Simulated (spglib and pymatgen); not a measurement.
V₆O₁₃: a form to analyse

Space group P2₁/c (No. 14); a = 10.259 Å, b = 3.755 Å, c = 12.168 Å, α = γ = 90.00°, β = 100.84°

| atom | site | symmetry | x | y | z |
|---|---|---|---|---|---|
| V | 4e | 1 | 0.0035 | 0.4670 | 0.1486 |
| V | 4e | 1 | 0.6358 | 0.4979 | 0.0868 |
| V | 4e | 1 | 0.3664 | 0.4984 | 0.2148 |
| O | 4e | 1 | 0.0001 | 0.9895 | 0.1833 |
| O | 4e | 1 | 0.3864 | 0.4984 | 0.3815 |
| O | 4e | 1 | 0.5884 | 0.4986 | 0.2459 |
| O | 2c | -1 | 0.0000 | 0.0000 | 0.5000 |
| O | 4e | 1 | 0.8017 | 0.4933 | 0.1139 |
| O | 4e | 1 | 0.1984 | 0.4920 | 0.1776 |
| O | 4e | 1 | 0.4088 | 0.0003 | 0.5603 |

**Question.** List the strongest reflections for Mo Kα radiation (λ = 0.71073 Å).

**Answer.** Simulated powder pattern, Mo Kα, λ = 0.71073 Å (kinematic, ideal powder, no thermal factors, no anomalous dispersion; the 30 strongest lines at most, above 1 %, up to 2θ = 45°):

| 2θ (°) | I/Imax (%) | hkl |
|---|---|---|
| 4.04 | 22 | (100) |
| 6.82 | 38 | (002) |
| 7.24 | 9.4 | (-1 0 2) |
| 8.09 | 28 | (200) |
| 11.39 | 100 | (011) |
| 11.53 | 6.9 | (202) |
| 12.15 | 73 | (300) |
| 13.50 | 38 | (-1 0 4) |
| 13.66 | 6.9 | (004) |
| 14.95 | 18 | (013) |
| 14.97 | 26 | (-1 1 3)+(104) |
| 16.06 | 6.2 | (-2 1 3) |
| 16.20 | 15 | (-3 1 1) |
| 20.18 | 36 | (-1 0 6) |
| 20.31 | 32 | (500) |
| 21.82 | 41 | (020) |
| 23.52 | 7.8 | (206)+(413) |
| 23.73 | 7.4 | (-4 0 6) |
| 23.91 | 9.9 | (511) |
| 25.05 | 17 | (320) |
| 25.70 | 8.5 | (-6 0 4) |
| 25.75 | 10 | (-1 2 4) |
| 26.04 | 28 | (-1 1 7) |
| 26.86 | 13 | (513) |
| 27.02 | 12 | (-6 1 3) |
| 28.63 | 9.9 | (-4 1 7)+(125) |
| 28.65 | 6.6 | (406) |
| 29.90 | 17 | (-1 2 6)+(-5 2 2) |
| 29.98 | 15 | (520) |
| 33.54 | 11 | (417) |

The structure is the DFT-relaxed one (GGA, GGA+U or r2SCAN) of Materials Project entry mp-1201338. Worked out with spglib and pymatgen to 0.01 Å.
